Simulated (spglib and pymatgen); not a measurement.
Film: GaAsO4, C222₁ (No. 20), a = 7.0235 Å, b = 7.0480 Å, c = 7.1418 Å, α = β = γ = 90.00°.

Substrate: ZnO, P6₃mc (No. 186), a = b = 3.2373 Å, c = 5.2221 Å, α = β = 90.00°, γ = 120.00°; face (001).

### Question
How well do low-index faces of GaAsO4 match ZnO (001)? Give a small common cell within about 3 % in length and 1 % in angle.

### Answer
Several could match; the one computed here: lattice matching after Zur and McGill, cells up to 250 Å², about 3 % in length and 1 % in angle, strain as put on the film; geometry alone, chemistry at the interface ignored.

```csv
film face,film meshes,substrate meshes,area (Å²),side 1 (Å),side 2 (Å),angle (°),strain 1 (%),strain 2 (%)
(100),none,–,–,–,–,–,–,–
(010),none,–,–,–,–,–,–,–
(001),8,21,190.6,9.71,20.22,76.1,-2.4,-1.4
(110),4,15,136.1,9.71,14.84,70.9,-2.4,-1.9
```

ZnO: Structure: Materials Project mp-2133, relaxed with DFT.

Coordinates from mp-1102977 of the Materials Project (computed, not measured). (spglib and pymatgen; tolerance 0.01 Å.)
